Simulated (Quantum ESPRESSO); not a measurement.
Quantum ESPRESSO run on CaClF (P4/nmm, 6 atoms in the cell): self-consistent single point.

Computed with LDA (PZ), GBRV 1.5 ultrasoft (LDA) pseudopotentials (plane waves; Quantum ESPRESSO).

The change in words: lattice scaled by 0.98. Reference geometry:
```xyz
6
Lattice="3.8707 0.0000 0.0000 0.0000 3.8707 0.0000 0.0000 0.0000 6.8324" Properties=species:S:1:pos:R:3 pbc="T T T"
Ca     0.0000     1.9353     5.4989
Ca     1.9353     0.0000     1.3335
Cl     1.9353     0.0000     4.4076
Cl     0.0000     1.9353     2.4248
F      1.9353     1.9353     0.0000
F      0.0000     0.0000     0.0000
```

Reference input (self-consistent single point, DFT, LDA (PZ), plane waves, GBRV 1.5 ultrasoft (LDA) pseudopotentials): ecutwfc = 40 Ry; ecutrho = 200 Ry; occupations = smearing; smearing = fermi-dirac; degauss = 0.0036749 Ry; potentials = {Ca: ca_lda_v1.uspp.F.UPF, Cl: cl_lda_v1.4.uspp.F.UPF, F: f_lda_v1.4.uspp.F.UPF}; K_POINTS = automatic 7 7 4 0 0 0; conv_thr = 1e-10 Ry; mixing_beta = 0.3. This run's input differs from it in these lines:

```diff
@@ -11,3 +11,3 @@
    ibrav = 0,
-   celldm(1) = 7.314477873,
+   celldm(1) = 7.168188504,
    nat = 6,
@@ -29,7 +29,7 @@
 ATOMIC_POSITIONS {bohr}
-Ca    0.000000000    3.657238937   10.391386791
-Ca    3.657238937    0.000000000    2.519894835
-Cl    3.657238937    0.000000000    8.329067777
-Cl    0.000000000    3.657238937    4.582213849
-F     3.657238937    3.657238937    0.000000000
+Ca    0.000000000    3.584094252   10.183559238
+Ca    3.584094252    0.000000000    2.469496982
+Cl    3.584094252    0.000000000    8.162486568
+Cl    0.000000000    3.584094252    4.490569652
+F     3.584094252    3.584094252    0.000000000
 F     0.000000000    0.000000000    0.000000000
@@ -40,3 +40,3 @@
    0.000000000     1.000000000     0.000000000
-   0.000000000     0.000000000     1.765167911
+   0.000000000     0.000000000     1.765167896
```

The program printed (abridged):

```
     Self-consistent Calculation

     iteration #  1     ecut=    40.00 Ry     beta= 0.30

---- Real-time Memory Report at c_bands before calling an iterative solver
           144 MiB given to the printing process from OS
            68 MiB allocation reported by mallinfo(arena+hblkhd)
------------------

     Threshold (ethr) on eigenvalues was too large:
     Diagonalizing with lowered threshold

---- Real-time Memory Report at c_bands before calling an iterative solver
           190 MiB given to the printing process from OS
            91 MiB allocation reported by mallinfo(arena+hblkhd)
------------------

   [... lines left out ...]
           217 MiB given to the printing process from OS
           101 MiB allocation reported by mallinfo(arena+hblkhd)
------------------

     negative rho (up, down):  2.897E-02 0.000E+00

     total energy              =    -314.63819529 Ry
     estimated scf accuracy    <          1.9E-09 Ry

     iteration # 12     ecut=    40.00 Ry     beta= 0.30

---- Real-time Memory Report at c_bands before calling an iterative solver
           217 MiB given to the printing process from OS
           101 MiB allocation reported by mallinfo(arena+hblkhd)
------------------

     negative rho (up, down):  2.897E-02 0.000E+00
     End of self-consistent calculation

     the Fermi energy is     8.1989 ev

!    total energy              =    -314.63819529 Ry
     estimated scf accuracy    <          8.9E-11 Ry
     smearing contrib. (-TS)   =       0.00000000 Ry
     internal energy E=F+TS    =    -314.63819529 Ry

     convergence has been achieved in  12 iterations

     negative rho (up, down):  2.897E-02 0.000E+00

     Forces acting on atoms (cartesian axes, Ry/au):

     atom    1 type  1   force =     0.00000000    0.00000000    0.00080158
     atom    2 type  1   force =     0.00000000    0.00000000   -0.00080158
     atom    3 type  2   force =     0.00000000    0.00000000   -0.00207635
     atom    4 type  2   force =     0.00000000    0.00000000    0.00207635
     atom    5 type  3   force =     0.00000000    0.00000000    0.00000000
   [... lines left out ...]
     Total force =     0.003148     Total SCF correction =     0.000012
   [... lines left out ...]

     negative rho (up, down):  2.897E-02 0.000E+00
          total   stress  (Ry/bohr**3)                   (kbar)     P=      -11.84
  -0.00008015   0.00000000   0.00000000          -11.79        0.00        0.00
   0.00000000  -0.00008015   0.00000000            0.00      -11.79        0.00
   0.00000000   0.00000000  -0.00008110            0.00        0.00      -11.93

   JOB DONE.
```

The run converged in 12 iterations. Against the reference run the free energy drops by 19.2 meV/atom, the pressure goes from -5.07 to -1.18 GPa, the largest force goes from 0.266 to 0.053 eV/Å and the gap on the mesh goes from 5.411 to 5.385 eV.

The starting cell comes from a database of computed structures (which also holds hypothetical and non-ambient phases and stackings), without a prior relaxation at this level. Its lattice was rescaled by a random factor within 2.5 % of one. For this run, on top of that: lattice scaled by 0.98.

Cost on one core of a shared machine: roughly 50 s.
